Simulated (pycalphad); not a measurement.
CALPHAD calculation (pycalphad, COST 507 light-alloy database (1999)), 1 atm. The database dates from 1999; later assessments differ in places, in temperatures and in the compounds included. Amounts are mole fractions of atoms. Diffusion is slow at the low end, where real alloys seldom reach equilibrium.

Q: Give the equilibrium state of Ti-0.8855Fe (wt.%) at 600 K.

A: hcp, fraction 0.985, with <0.01 Fe wt.%; FETI, fraction 0.015, with 53.8 Fe wt.%.

Q: Give the equilibrium state of Ti-0.8855Fe (wt.%) at 1100 K.

A: hcp, fraction 0.659, with 0.04 Fe wt.%; bcc, fraction 0.341, with 2.5 Fe wt.%.

Database names, with the compositions (at.%) that they take in these runs: FETI: Ti 50 Fe 50.
